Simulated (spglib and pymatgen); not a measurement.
Total pair distribution g(r) of the ideal crystal, all pairs weighted alike, broadened by a Gaussian of σ = 0.08 Å:

(r (Å), g(r)): (2.2, 0.00); (2.3, 0.08); (2.4, 0.83); (2.5, 2.45); (2.6, 2.64); (2.7, 1.38); (2.8, 0.41); (2.9, 0.69); (3.0, 2.71); (3.1, 3.48); (3.2, 1.63); (3.3, 0.88); (3.4, 1.31); (3.5, 1.03); (3.6, 0.45); (3.7, 0.18); (3.8, 0.40); (3.9, 0.39); (4.0, 0.54); (4.1, 1.17); (4.2, 1.49); (4.3, 1.76); (4.4, 0.76); (4.5, 0.16); (4.6, 0.44); (4.7, 0.55); (4.8, 0.35); (4.9, 0.74); (5.0, 1.43); (5.1, 1.73); (5.2, 1.79); (5.3, 1.39); (5.4, 0.52); (5.5, 0.35); (5.6, 0.90); (5.7, 1.14); (5.8, 1.17); (5.9, 1.68); (6.0, 1.92)

Question: To which candidate does the pair distribution belong?
(A) Nd3(CuGe)4, Immm (No. 71), a = 4.3124 Å, b = 6.7031 Å, c = 14.2644 Å, α = β = γ = 90.00°
(B) Nd(AlGe)2, P-3m1 (No. 164), a = b = 4.2544 Å, c = 6.9108 Å, α = β = 90.00°, γ = 120.00°
(C) NdCuGe, P-6m2 (No. 187), a = b = 4.1712 Å, c = 4.1590 Å, α = β = 90.00°, γ = 120.00°
(D) Nd(CuGe)2, I4/mmm (No. 139), a = b = 4.1374 Å, c = 10.1656 Å, α = β = γ = 90.00°

Answer: A, Nd3(CuGe)4, Immm (No. 71), a = 4.3124 Å, b = 6.7031 Å, c = 14.2644 Å, α = β = γ = 90.00°

Other candidates: NdCuGe, DFT-relaxed, Materials Project mp-1220173; Nd(CuGe)2, DFT-relaxed, Materials Project mp-3177; Nd(AlGe)2, DFT-relaxed, Materials Project mp-10581.

The structure is the DFT-relaxed one (GGA, GGA+U or r2SCAN) of Materials Project entry mp-505292. (spglib and pymatgen; tolerance 0.01 Å.)
